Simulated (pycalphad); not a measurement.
**Effect of Cu content in Mg-Cu-Zn**

Source of the numbers: pycalphad with the COST 507 light-alloy database (1999); pressure 1 atm. The database dates from 1999; later assessments differ in places, in temperatures and in the compounds included. Phase fractions are per mole of atoms.

```
alloy                    liquidus (°C)  first solid  solidus (°C)                                   phases at 177 °C
-----------------------  -------------  -----------  ------------  -------------------------------------------------
Mg-0.54Cu-2.02Zn (at.%)            629       HCP_A3           444  HCP_A3 0.97, LAVES_C36 0.03, LAVES_C15 under 0.01
Mg-1.08Cu-2.02Zn (at.%)              …       HCP_A3             …                                                  …
Mg-1.62Cu-2.02Zn (at.%)            620       HCP_A3           442                        HCP_A3 0.95, LAVES_C15 0.05
Mg-2.16Cu-2.02Zn (at.%)            616       HCP_A3           440            HCP_A3 0.93, LAVES_C15 0.05, CUMG2 0.01
Mg-6.48Cu-2.02Zn (at.%)            577       HCP_A3           440            HCP_A3 0.80, CUMG2 0.14, LAVES_C15 0.06
Mg-8.64Cu-2.02Zn (at.%)            555       HCP_A3           440            HCP_A3 0.74, CUMG2 0.21, LAVES_C15 0.06
```

Task: What belongs in the gaps?

Result: 
- Mg-1.08Cu-2.02Zn (at.%), liquidus (°C): 625
- Mg-1.08Cu-2.02Zn (at.%), solidus (°C): 448
- Mg-1.08Cu-2.02Zn (at.%), phases at 177 °C: HCP_A3 0.96, LAVES_C15 0.04

Database names, with the compositions (at.%) that they take in these runs: LAVES_C15: Zn 32-45 Mg 33 Cu 22-34; LAVES_C36: Zn 50-52 Mg 33 Cu 15-17; CUMG2: Mg 67 Cu 33. HCP_A3 is hcp.
